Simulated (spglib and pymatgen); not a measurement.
CsMgAsH12O10: one structure

A powder of CsMgAsH12O10 is cubic.

Simulated powder pattern, Cu Kα, λ = 1.54184 Å (kinematic, ideal powder, no thermal factors, no anomalous dispersion; the 18 strongest lines at most, above 1 %, up to 2θ = 90°):

| 2θ (°) | I/Imax (%) |
|---|---|
| 15.15 | 9.2 |
| 17.51 | 66 |
| 24.86 | 100 |
| 29.23 | 19 |
| 30.57 | 75 |
| 35.44 | 33 |
| 39.79 | 26 |
| 43.77 | 36 |
| 46.58 | 11 |
| 50.99 | 32 |
| 54.33 | 20 |
| 57.53 | 21 |
| 60.63 | 17 |
| 66.55 | 8.9 |
| 69.42 | 27 |
| 77.73 | 10 |
| 80.43 | 13 |
| 88.43 | 12 |

**Question.** What lattice and cell parameters give these lines?

**Answer.** With 1/d² = (h² + k² + l²)/a², the values of sin²θ stand in the ratios 3 : 4 : 8 : 11 : 12 : 16 : 20 : 24 : 27 : 32 : 36 : 40 : 44 : 52 : 56 : 68 : 72 : 84. Centring F, a = 10.132 Å, b = 10.132 Å, c = 10.132 Å, α = 90.00°, β = 90.00°, γ = 90.00°. Lines: 15.15° (111), 17.51° (200), 24.86° (220), 29.23° (311), 30.57° (222), 35.44° (400), 39.79° (420), 43.77° (422), 46.58° (511)+(333), 50.99° (440), 54.33° (442)+(600), 57.53° (620), 60.63° (622), 66.55° (640), 69.42° (642), 77.73° (820)+(644), 80.43° (660)+(822), 88.43° (842). The structure behind the pattern has space group F-43m (No. 216); the lines alone need not fix it.

Coordinates from mp-1193046 of the Materials Project (computed, not measured). By spglib and pymatgen, symprec 0.01 Å.
